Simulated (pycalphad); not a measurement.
Computed with pycalphad from the COST 507 light-alloy database (1999), at 1 atm. The data set is of 1999 and partly superseded. Amounts are mole fractions of atoms.

Question: Give the equilibrium state of Al-48.2Cu (at.%) at 427 °C.

Answer: ALCU_ETA, fraction 0.886, with 50.1 Cu at.%; ALCU_THETA, fraction 0.114, with 33.3 Cu at.%.

Question: Give the equilibrium state of Al-48.2Cu (at.%) at 802 °C.

Answer: 
```
T = 1075.00 K, P = 101325 Pa, N = 1 mol of atoms
G = -68858 J/mol, H = 15957 J/mol, S = 78.90 J/(mol K)  (SER reference)
chemical potentials (J/mol): Al -60902, Cu -77407
phase             fraction      x(Al)      x(Cu)
LIQUID              0.8837     0.5290     0.4710
ALCU_EPSILON        0.1163     0.4342     0.5658
```

Database names, with the compositions (at.%) that they take in these runs: ALCU_EPSILON: Cu 54-57 Al 43-46; ALCU_ETA: Cu 50 Al 49; ALCU_THETA: Al 67 Cu 33.
